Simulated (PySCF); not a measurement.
Gas-phase reaction: 3 B + 3 N + 3 H₂ ⇌ borazine

Computed with PySCF (xtb for GFN2) and rigid-rotor harmonic-oscillator thermochemistry at 1 bar. † marks an energy on the PBE0/def2-TZVP geometry and frequencies; other levels use their own. MP2 freezes the core. 6-31G* has spherical d functions here. Open shells (unrestricted): B (multiplicity 2), N (multiplicity 4); the rest are closed-shell singlets. GFN2 has no spin-polarisation term. Spin-orbit splitting is ignored; it lowers the true energy and changes the entropy of B. B3LYP is the form with VWN-RPA correlation. MP2 isn't extrapolated to the basis-set limit.

```json
[
 {"level": "B3LYP/def2-TZVP†", "ΔH°(298 K), kJ": "(withheld)"},
 {"level": "BLYP/def2-TZVP†", "ΔH°(298 K), kJ": "-3629"},
 {"level": "GFN2-xTB", "ΔH°(298 K), kJ": "-5392"},
 {"level": "HF/6-31G*", "ΔH°(298 K), kJ": "-2621"},
 {"level": "HF/def2-TZVP†", "ΔH°(298 K), kJ": "-2624"},
 {"level": "M06-2X/def2-TZVP†", "ΔH°(298 K), kJ": "(withheld)"},
 {"level": "MP2/def2-SVP†", "ΔH°(298 K), kJ": "-3619"},
 {"level": "MP2/def2-TZVPP†", "ΔH°(298 K), kJ": "(withheld)"},
 {"level": "PBE0/def2-SVP†", "ΔH°(298 K), kJ": "(withheld)"},
 {"level": "r2SCAN/def2-TZVP†", "ΔH°(298 K), kJ": "-3673"},
 {"level": "LDA/def2-TZVP†", "ΔH°(298 K), kJ": "-4335"}
]
```

### Question
What belongs in the gaps?

### Answer

- B3LYP/def2-TZVP†, ΔH°(298 K), kJ: -3637
- M06-2X/def2-TZVP†, ΔH°(298 K), kJ: -3689
- MP2/def2-TZVPP†, ΔH°(298 K), kJ: -3663
- PBE0/def2-SVP†, ΔH°(298 K), kJ: -3817
